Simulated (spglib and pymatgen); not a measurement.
Simulated powder pattern, Co Kα, λ = 1.79026 Å (kinematic, ideal powder, no thermal factors, no anomalous dispersion; the 14 strongest lines at most, above 1 %, up to 2θ = 90°):

```
2θ (°)  I/Imax (%)
------  ----------
17.74           45
30.49           28
31.29           60
34.03           24
34.15          100
40.58           21
40.67           65
41.55           36
42.17           42
50.31           23
50.40           40
71.65           21
73.99           72
76.15           16
```

Pick the candidate that matches the pattern.
A) Mg2V2CoO8, Cmce (No. 64), a = 6.1175 Å, b = 11.6123 Å, c = 8.4063 Å, α = β = γ = 90.00°
B) V2Co(PO5)2, P2₁/c (No. 14), a = 6.4357 Å, b = 7.4153 Å, c = 7.4459 Å, α = γ = 90.00°, β = 90.20°
C) MgV4Cu3O14, P1 (No. 1), a = 5.6344 Å, b = 5.6891 Å, c = 10.2647 Å, α = 104.01°, β = 103.42°, γ = 92.21°
D) K2V2CoO7, P-42₁m (No. 113), a = b = 8.5861 Å, c = 5.7129 Å, α = β = γ = 90.00°

A, Mg2V2CoO8, Cmce (No. 64), a = 6.1175 Å, b = 11.6123 Å, c = 8.4063 Å, α = β = γ = 90.00°

Other candidates: K2V2CoO7, DFT-relaxed, Materials Project mp-1190373; MgV4Cu3O14, DFT-relaxed, Materials Project mp-1222158; V2Co(PO5)2, DFT-relaxed, Materials Project mp-18729.

Structure: Materials Project mp-1222196, relaxed with DFT. (spglib and pymatgen; tolerance 0.01 Å.)
